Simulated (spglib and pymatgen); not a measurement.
```cif
data_C2Er10Si6
_chemical_formula_sum 'Er10 Si6 C2'
_space_group_name_H-M_alt 'P63/mcm'
_space_group_IT_number 193
_space_group_name_Hall '-P 6c 2'
_cell_length_a 8.39292
_cell_length_b 8.39292
_cell_length_c 6.28473
_cell_angle_alpha 90.000
_cell_angle_beta 90.000
_cell_angle_gamma 120.000
loop_
_atom_site_label
_atom_site_type_symbol
_atom_site_symmetry_multiplicity
_atom_site_Wyckoff_symbol
_atom_site_fract_x
_atom_site_fract_y
_atom_site_fract_z
_atom_site_occupancy
Er1 Er 4 d 0.33333 0.66667 0.00000 1
Er2 Er 6 g 0.22416 0.22416 0.25000 1
Si1 Si 6 g 0.59374 0.59374 0.25000 1
C1 C 2 b 0.00000 0.00000 0.00000 1
```

Problem. Compute the powder pattern for Cu Kα radiation (λ = 1.54184 Å).

Solution. Simulated powder pattern, Cu Kα, λ = 1.54184 Å (kinematic, ideal powder, no thermal factors, no anomalous dispersion; the 30 strongest lines at most, above 1 %, up to 2θ = 90°):

| 2θ (°) | d (Å) | I/Imax (%) | hkl |
|---|---|---|---|
| 21.17 | 4.196 | 23 | (1 1 -2 0) |
| 24.49 | 3.634 | 25 | (2 0 -2 0) |
| 25.52 | 3.490 | 33 | (1 1 -2 1) |
| 28.40 | 3.142 | 5.4 | (0002) |
| 31.00 | 2.884 | 56 | (1 0 -1 2) |
| 32.59 | 2.747 | 54 | (2 1 -3 0) |
| 35.67 | 2.517 | 100 | (2 1 -3 1) |
| 35.70 | 2.515 | 72 | (1 1 -2 2) |
| 37.11 | 2.423 | 21 | (3 0 -3 0) |
| 45.58 | 1.990 | 8.9 | (2 2 -4 1) |
| 47.38 | 1.919 | 12 | (3 0 -3 2) |
| 48.57 | 1.874 | 6.3 | (1 1 -2 3) |
| 52.44 | 1.745 | 28 | (2 2 -4 2) |
| 54.05 | 1.697 | 7.8 | (3 1 -4 2) |
| 55.07 | 1.668 | 4.8 | (3 2 -5 0) |
| 55.13 | 1.666 | 29 | (2 1 -3 3) |
| 57.15 | 1.612 | 6.7 | (3 2 -5 1) |
| 58.16 | 1.586 | 28 | (4 1 -5 0) |
| 58.69 | 1.573 | 25 | (4 0 -4 2) |
| 58.77 | 1.571 | 10 | (0004) |
| 68.75 | 1.365 | 10 | (3 3 -6 1) |
| 68.84 | 1.364 | 13 | (2 1 -3 4) |
| 71.51 | 1.319 | 17 | (5 0 -5 2) |
| 71.58 | 1.318 | 6.2 | (3 0 -3 4) |
| 74.21 | 1.278 | 14 | (3 3 -6 2) |
| 83.01 | 1.163 | 6.3 | (3 3 -6 3) |
| 84.83 | 1.143 | 8.6 | (2 1 -3 5) |
| 87.36 | 1.116 | 18 | (4 1 -5 4) |
| 89.86 | 1.092 | 5.0 | (6 1 -7 1) |
| 89.88 | 1.091 | 11 | (5 2 -7 2) |

Coordinates from mp-1189015 of the Materials Project (computed, not measured). By spglib and pymatgen, symprec 0.01 Å.
